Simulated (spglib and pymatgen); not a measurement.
```
CELL_PARAMETERS angstrom
     -1.55598     3.29667     4.17997
      1.55598    -3.29667     4.17997
      1.55598     3.29667    -4.17997
ATOMIC_POSITIONS crystal
  Pr 0.50000 0.00000 0.50000
  Cr 0.84612 0.84612 0.00000
  Cr 0.15388 0.15388 0.00000
  B  0.13838 0.50000 0.63838
  B  0.86162 0.50000 0.36162
  B  0.43258 0.69777 0.73481
  B  0.56742 0.30223 0.26519
  B  0.96296 0.69777 0.26519
  B  0.03704 0.30223 0.73481
```

Compute the reciprocal basis b1, b2, b3 (a_i·b_j = 2π δ_ij).

rows in 1/Å:
```
0.0000  0.9530  0.7516
2.0190  0.0000  0.7516
2.0190  0.9530  0.0000
```

Zone volume 2.892 Å⁻³.

Reduce the Γ-centred 16×16×16 Monkhorst–Pack mesh by symmetry and time reversal: how many points are left?

621 of 4096.

Give a standard band path and its points in this reciprocal basis.

One answer among several that fit: the path of Hinuma et al. (seekpath, lattice type oI1): Γ–X, X–F_2, Σ_0–Γ, Γ–Y_0, U_0–X, Γ–R, R–W, W–S, S–Γ, Γ–T, T–W.

```
point       k1       k2       k3
-----  -------  -------  -------
Γ       0.0000   0.0000   0.0000
X       0.5000   0.5000  -0.5000
F_2     0.2846   0.7154  -0.2846
Σ_0    -0.2846   0.2846   0.2846
Y_0     0.4055  -0.4055   0.4055
U_0     0.5945   0.4055  -0.4055
R       0.0000   0.5000   0.0000
W       0.2500   0.2500   0.2500
S       0.5000   0.0000   0.0000
T       0.0000   0.0000   0.5000
```

The structure is the DFT-relaxed one (GGA, GGA+U or r2SCAN) of Materials Project entry mp-1095025. (spglib and pymatgen; tolerance 0.01 Å.)
